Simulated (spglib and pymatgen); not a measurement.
Film: Ta3Re, Fm-3m (No. 225), a = b = c = 6.4750 Å, α = β = γ = 90.00°.

Substrate: Al2O3, R-3c, hexagonal axes (No. 167), a = b = 4.8050 Å, c = 13.1162 Å, α = β = 90.00°, γ = 120.00°; face (001).

**Question.** Find a small coincidence cell for low-index faces of Ta3Re on Al2O3 (001), and its misfit.

**Answer.** This is not unique; one that fits is lattice matching after Zur and McGill, cells up to 250 Å², about 3 % in length and 1 % in angle, strain as put on the film; geometry alone, chemistry at the interface ignored.

| film face | film meshes | substrate meshes | area (Å²) | side 1 (Å) | side 2 (Å) | angle (°) | strain 1 (%) | strain 2 (%) |
|---|---|---|---|---|---|---|---|---|
| (001) | none | – | – | – | – | – | – | – |
| (110) | none | – | – | – | – | – | – | – |
| (111) | 13 | 12 | 239.9 | 16.65 | 16.65 | 60.0 | +0.8 | +0.8 |
| (211) | none | – | – | – | – | – | – | – |

Al2O3: Coordinates from mp-1143 of the Materials Project (computed, not measured).

Coordinates from mp-1187203 of the Materials Project (computed, not measured). By spglib and pymatgen, symprec 0.01 Å.
